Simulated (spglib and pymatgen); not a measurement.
```cif
data_Ce40Cl16Ga20
_chemical_formula_sum 'Ce40 Ga20 Cl16'
_space_group_name_H-M_alt 'I4/mcm'
_space_group_IT_number 140
_space_group_name_Hall '-I 4 2c'
_cell_length_a 7.78373
_cell_length_b 7.78373
_cell_length_c 31.27465
_cell_angle_alpha 90.000
_cell_angle_beta 90.000
_cell_angle_gamma 90.000
loop_
_atom_site_label
_atom_site_type_symbol
_atom_site_symmetry_multiplicity
_atom_site_Wyckoff_symbol
_atom_site_fract_x
_atom_site_fract_y
_atom_site_fract_z
_atom_site_occupancy
Ce1 Ce 8 f 0.00000 0.00000 0.15342 1
Ce2 Ce 16 l 0.32877 0.17123 0.20319 1
Ce3 Ce 16 l 0.32858 0.17142 0.06866 1
Ga1 Ga 4 a 0.00000 0.00000 0.25000 1
Ga2 Ga 16 l 0.12299 0.37701 0.13376 1
Cl1 Cl 8 h 0.13999 0.36001 0.00000 1
Cl2 Cl 8 f 0.00000 0.00000 0.05693 1
```

Do the factor-group analysis of the Γ-point phonons.

Point group 4/mmm, 38 atoms in the primitive cell, 114 modes. Γ = 9A1g + 7A2g + 4B1g + 7B2g + 15Eg + 5A1u + 10A2u + 7B1u + 3B2u + 16Eu. Acoustic: A2u + Eu. IR active: 9A2u + 15Eu. Raman active: 9A1g + 4B1g + 7B2g + 15Eg. Silent: 7A2g + 5A1u + 7B1u + 3B2u. (Labels as in phonopy's character tables, standard setting.)

Structure: Materials Project mp-30276, relaxed with DFT. Worked out with spglib and pymatgen to 0.01 Å.
